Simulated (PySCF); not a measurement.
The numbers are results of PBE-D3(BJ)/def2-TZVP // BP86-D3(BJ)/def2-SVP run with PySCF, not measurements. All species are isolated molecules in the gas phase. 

Reference species: [Sc(Br)3] (neutral, multiplicity 1).

```json
{
  "charge on the central atom (meta-Löwdin)": "1.12 e",
  "coordination_number": "3",
  "HOMO": "-7.33 eV",
  "mean_distance_from_the_central_atom_to_its_bonded_neighbours": "2.424 Å"
}
```

Changed species: [Sc(H)3] (3 of 3 Br replaced by H; the reference has 0 of 3 Br replaced by H).

### Question
Predict the effect on the charge on the central atom (meta-Löwdin), coordination number, HOMO and mean distance from the central atom to its bonded neighbours.

### Answer
the charge on the central atom (meta-Löwdin) drops by 0.11 e, to 1.01 e; the coordination number hardly moves; the HOMO goes up by 1.13 eV, to -6.20 eV; the mean distance from the central atom to its bonded neighbours falls by 0.607 Å, to 1.817 Å.
